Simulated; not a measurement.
# SiSn2 (model cell, started as cuprite): following an unstable mode, part 3 of 3

Aim: this structure of SiSn2 (model cell, started as cuprite) is to be tested for unstable modes, and one is followed downhill.

DFT PBEsol, scalar-relativistic, plane waves, PAW.

So far. Step 4 (The mode frozen in, largest atomic shift 0.6 Å): The run ends at a pressure of -2.41 GPa, with forces up to 0.93 eV/Å. Step 5 (Energy along the mode, all amplitudes (two of the runs …): The lowest of the steps tried is the last one, at 0.6 Å, 277 meV/atom below the parent; the bottom of the well need not coincide with a step.

The structure was built from a prototype and need not be the compound's stable phase.

## 6. Relaxation from the frozen mode (continued)

ELF in the ac plane of the conventional cell at fractional y = 0.000, with atoms of Si and Sn within 0.2 Å of it. It is the smooth field of the valence electrons, not physical close to the nuclei.

Ten even steps from '_' (0.00) to '@' (0.89), each cell a mean:
```
@@@@##==::::--==++##@@@@**++##@@%%**++--::..::++%%@@
******++::....::++##%%##====++%%%%**--::....--**##**
====****==::....--++##++======****==::....--++##++==
==++%%%%**--::....--**##********++::....::++##%%##==
++##@@%%**==--::..::++%%@@@@@@##==::::--==++##@@@@**
##%%%%**==----------++%%@@@@@@##==--------==++##%%##
++**++----::----==++**%%%%%%%%##++====----::--==****
------::..__..--==**##**====++####++--::____..------
::::--::______::==##%%**==++==####++--..____..----::
::::--::____..--==**##**====++####++--::____..----::
::------::::----====**##****##**++==----::::------::
::::--------------::--++**##**==::::----------==--::
..::::--------::......::====--::....::::--------::..
::::....................::::::..........::........::
==--::......::--------::....::::--------::......::--
##**==--::--------------::::::------------::::--++**
******++==----::::------::::------::::----====**##**
==++####++--::____..----::::::--::____..--==**##**==
====####++--..____..----::::::--::______::==##%%**==
==++####++--::____..------------::..__..--==**##**==
%%%%##++====----::--==****++**++----::----==++**%%%%
@@@@##==--------==++##%%%%##%%%%**==----------++%%@@
```
Columns run along a (9.1 Å), rows up along c (7.8 Å), edges of the conventional cell, whose origin can differ from the input's. Atoms in or near the plane, at fractional coordinates: Si at (0.00, 0.85), Si at (0.00, 0.15), Si at (0.50, 0.60), Si at (0.50, 0.90), Sn at (0.80, 0.60), Sn at (0.70, 0.15), Sn at (0.20, 0.60), Sn at (0.30, 0.15).

Electrostatic potential energy in the ac plane of the conventional cell at fractional y = 0.000, with atoms of Si and Sn within 0.2 Å of it. With pseudopotentials it is smooth inside the atoms' cores, unlike the true potential.

Values in eV, 12 rows by 16 columns, each cell a mean:
```
-14   2  10  11  10   9  -1 -34 -40  -9   8  10  11  11   6 -10
-47 -14   8  11  12  10  -2 -37 -43 -11   9  12  12  10  -3 -42
-30  -4   7   7   9  10   7  -2  -5   5  10  10   8   7   2 -24
  5   3  -5  -3  -3   7   5 -10 -14   2   8   0  -4  -4   0   5
  9  -3  11  28   0   2  -4 -42 -47 -15   4  -5  24  21  -6   7
  9   1  -2   9  -5   5   2 -24 -30  -4   7  -4   5   4  -3   8
 10   9   4   1   6  10   9   6   5   9  10   7   2   2   8  10
  9  10  11  10   9  10  10  10  10  10  10   9  10  10  10  10
  0   7   9   5  -3  -2   5   9  10   7  -1  -3   2   9   8   2
-40  -9   5  -5  15  12  -5   8   9  -1   4  19  -3   4  -1 -33
-43 -12   5  -5  18  15  -5   7   9  -2   6  22  -3   3  -2 -37
 -5   5   9   4  -4  -4   3   2   0   4  -2  -4   1   9   7  -2
```
Columns run along a (9.1 Å; values clipped at the 3rd and 97th percentile), rows up along c (7.8 Å), edges of the conventional cell, whose origin can differ from the input's. Atoms in or near the plane, at fractional coordinates: Si at (0.00, 0.85), Si at (0.00, 0.15), Si at (0.50, 0.60), Si at (0.50, 0.90), Sn at (0.80, 0.60), Sn at (0.70, 0.15), Sn at (0.20, 0.60), Sn at (0.30, 0.15).

Valence density in the ac plane of the conventional cell at fractional y = 0.000, with atoms of Si and Sn within 0.2 Å of it. It is the smooth field of the valence electrons, not physical close to the nuclei.

Values in e/Å³, 12 rows by 16 columns, each cell a mean:
```
 0  0  0  0  0  0  0  0  0  0  0  0  0  0  0  0
 0  0  0  0  0  0  0  0  0  0  0  0  0  0  0  0
 0  0  0  0  0  0  0  0  0  0  0  0  0  0  0  0
 0  0  1  2  1  0  0  0  0  0  0  0  2  2  0  0
 0  1  5 11  3  0  0  0  0  0  0  1  9  8  1  0
 0  0  2  5  1  0  0  0  0  0  0  1  4  4  1  0
 0  0  0  0  0  0  0  0  0  0  0  0  0  0  0  0
 0  0  0  0  0  0  0  0  0  0  0  0  0  0  0  0
 0  0  0  0  1  1  0  0  0  0  0  1  0  0  0  0
 0  0  0  1  6  6  1  0  0  0  4  8  2  0  0  0
 0  0  0  1  7  7  1  0  0  0  4  9  2  0  0  0
 0  0  0  0  1  1  0  0  0  0  1  1  0  0  0  0
```
Columns run along a (9.1 Å), rows up along c (7.8 Å), edges of the conventional cell, whose origin can differ from the input's. Atoms in or near the plane, at fractional coordinates: Si at (0.00, 0.85), Si at (0.00, 0.15), Si at (0.50, 0.60), Si at (0.50, 0.90), Sn at (0.80, 0.60), Sn at (0.70, 0.15), Sn at (0.20, 0.60), Sn at (0.30, 0.15).

The distorted start has space group I4_1/amd; the relaxation ends in I4_1/amd.

## 7. Summary of results

| Property | Result |
| --- | --- |
| unstable mode of the parent | q = (-0.5, -0.5, -0.5), 108i cm⁻¹ |
| depth at the lowest point sampled | 277 meV/atom |
| largest atomic shift at that point | 0.6 Å |
| space group reached (within 0.01 Å) | I4_1/amd |
| energy gained over the parent (first relaxation, on the mesh of the frozen mode) | 529 meV/atom |
| volume per atom, phase reached | 27.0 Å³ |

**Reading.** Along this mode the structure falls into I4_1/amd, 529 meV/atom below the parent. At the parent's cell the well is 277.2 meV/atom deep on the steps tried, with its lowest point at a shift of 0.6 Å. That is the last step tried, so the steps alone don't bracket the bottom of the well. Relaxing atoms and cell changes the gain by +251.83 meV/atom against the lowest step (energies at zero smearing). The modes of the phase reached were not computed on this path. Of the 5 patterns followed to their end from this parent, this one reaches the lowest energy. Each path keeps the symmetry of its pattern, so a lower phase may lie along a pattern not tried. With no gap, or one that is small against the smearing, the frequencies hang on the k mesh and the smearing, most of all near Kohn anomalies. The volume moved by more than a tenth on the k mesh of the start, so the energy gain is rough. Spin-orbit coupling is left out, which can matter for the heavy elements here. The starting cell was built on a prototype and not taken from a measurement, so the phase need not exist.

Measured cost of this study's runs, whether or not they are used above (PBEsol, SiSn2, cutoff 420 eV), all on 8 threads of Arm Neoverse V2, shared host:

| run | atoms | k-mesh | q-mesh | runs | wall time |
| --- | --- | --- | --- | --- | --- |
| SCF | 6 | 4×4×4 | – | 1 | 1.6 s |
| cell relaxation | 6 | 6×6×6 | – | 3 | 3.1 to 12 s each |
| DFPT phonons | 6 | 6×6×6 | – | 1 | 25 s |
| DFPT phonons | 6 | 6×6×6 | 2×2×2 | 1 | 1.9 min |
| SCF | 12 | 6×6×6 | – | 48 | 3.5 to 25 s each |
| cell relaxation | 12 | 6×6×6 | – | 5 | 100 s to 8.2 min each |
| cell relaxation | 6 | 12×8×4 | – | 1 | 87 s |
| DFPT phonons | 6 | 12×8×4 | – | 1 | 2 min |

[Logs are printed without paths, hosts, clocks, repeated set-up lines and the standing remarks that a program may print on its own settings, such as how far it seeks lower states.]

[Hosts, paths, dates, database ids (printed as entryN), source tags and the programs' standing remarks are cut or masked in the printed files.]
